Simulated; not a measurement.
Bond stretch in SH, doublet.

- UHF/def2-SVP
- UMP2 = unnamed code with MP2 on UHF/def2-SVP, frozen core
- UCCSD = CCSD on UHF/def2-SVP, frozen core
- UCCSD(T) = CCSD(T) on UHF/def2-SVP, frozen core run with an electronic-structure code
- CASSCF(7,5)/def2-SVP
- MRCISD+Q = FIC MRCISD+Q on CASSCF(7,5)/def2-SVP, frozen core run with an electronic-structure code
- NEVPT2 = SC NEVPT2 on CASSCF(7,5)/def2-SVP, frozen core
- NEVPT4(SD) = unnamed code with FIC NEVPT4(SD) on CASSCF(7,5)/def2-SVP, frozen core
- UCCSDT = CCSDT on UHF/def2-SVP, frozen core
- UCCSDT(Q) = CCSDT(Q) on UHF/def2-SVP, frozen core run with an electronic-structure code
- UKS-CAM-B3LYP = unrestricted CAM-B3LYP/def2-SVP
- UKS-B3LYP = unrestricted B3LYP/def2-SVP
- UKS-PBE = unrestricted PBE/def2-SVP
- FCI = unnamed code with full CI/def2-SVP, frozen core

All curves are set to zero at 1.35 Å and compared with full CI in the same basis at 1.35, 1.39, 1.42, 1.45, 1.55, 1.65, 1.82, 2.01, 2.25, 2.42, 2.69, 2.95, 3.27, 3.66, 4.05, 4.74 Å.

### Question
Which method stays most parallel to full CI over these points, and which least?

### Answer
UCCSDT(Q) has the smallest spread and UHF the largest. In order (kcal/mol): UCCSDT(Q) 0.08, UCCSDT 0.24, MRCISD+Q 0.36, NEVPT4(SD) 0.50, NEVPT2 1.69, UCCSD(T) 2.56, UCCSD 4.15, UKS-CAM-B3LYP 6.61, UKS-B3LYP 7.68, CASSCF(7,5) 8.64, UKS-PBE 9.38, UMP2 14.26, UHF 25.58.

Errors against full CI at some of the points (kcal/mol):

| method | 1.65 Å | 2.01 Å | 2.69 Å | 3.27 Å | 4.74 Å |
|---|---|---|---|---|---|
| UCCSDT(Q) | 0.0 | 0.0 | -0.1 | 0.0 | -0.1 |
| UCCSDT | 0.0 | 0.1 | 0.1 | 0.1 | -0.1 |
| MRCISD+Q | 0.0 | 0.0 | -0.3 | -0.3 | -0.3 |
| NEVPT4(SD) | -0.1 | -0.2 | -0.4 | -0.5 | -0.5 |
| NEVPT2 | -0.7 | -1.2 | -1.5 | -1.6 | -1.7 |
| UCCSD(T) | 0.1 | 1.0 | 1.9 | 0.3 | -0.2 |
| UCCSD | 0.5 | 2.3 | 1.7 | -0.3 | -0.9 |
| UKS-CAM-B3LYP | 0.2 | 4.3 | 5.8 | 6.0 | 6.5 |
| UKS-B3LYP | -1.0 | 1.3 | 5.3 | 6.1 | 6.7 |
| CASSCF(7,5) | -2.4 | -5.2 | -7.9 | -8.5 | -8.6 |
| UKS-PBE | -2.4 | -1.4 | 4.9 | 6.1 | 6.8 |
| UMP2 | 2.3 | 11.6 | 0.8 | -2.0 | -2.6 |
| UHF | 3.5 | 1.6 | -16.1 | -19.6 | -20.3 |

The scan ran from 1.02 to 5.35 Å; beyond the distances shown full CI changes its symmetry label. The unrestricted determinant behind UHF, UMP2, UCCSD, UCCSD(T), UCCSDT, UCCSDT(Q) is spin-contaminated at 1.82 to 4.74 Å (<S²> up to 1.8, against 0.75 for a pure doublet). The unrestricted determinant behind UKS-CAM-B3LYP, UKS-B3LYP, UKS-PBE is spin-contaminated at 2.25 to 4.74 Å (<S²> up to 1.8, against 0.75 for a pure doublet).
